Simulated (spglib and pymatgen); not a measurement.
Space group P4/mbm (No. 127); a = b = 7.0976 Å, c = 4.1602 Å, α = β = γ = 90.00°

```json
[
 {"atom": "Er", "site": "4h", "symmetry": "m.2m", "x": "0.1781", "y": "0.3219", "z": "0.5000"},
 {"atom": "Mg", "site": "2a", "symmetry": "4/m..", "x": "0.0000", "y": "0.0000", "z": "0.0000"},
 {"atom": "Si", "site": "4g", "symmetry": "m.2m", "x": "0.3817", "y": "0.1183", "z": "0.0000"}
]
```

Q: Generate every atomic position in the conventional cell.

A: 10 atoms, in fractional coordinates:

| atom | x | y | z |
|---|---|---|---|
| Er | 0.1781 | 0.3219 | 0.5000 |
| Er | 0.3219 | 0.8219 | 0.5000 |
| Er | 0.6781 | 0.1781 | 0.5000 |
| Er | 0.8219 | 0.6781 | 0.5000 |
| Mg | 0.0000 | 0.0000 | 0.0000 |
| Mg | 0.5000 | 0.5000 | 0.0000 |
| Si | 0.1183 | 0.6183 | 0.0000 |
| Si | 0.3817 | 0.1183 | 0.0000 |
| Si | 0.6183 | 0.8817 | 0.0000 |
| Si | 0.8817 | 0.3817 | 0.0000 |

Coordinates from mp-1206813 of the Materials Project (computed, not measured). By spglib and pymatgen, symprec 0.01 Å.
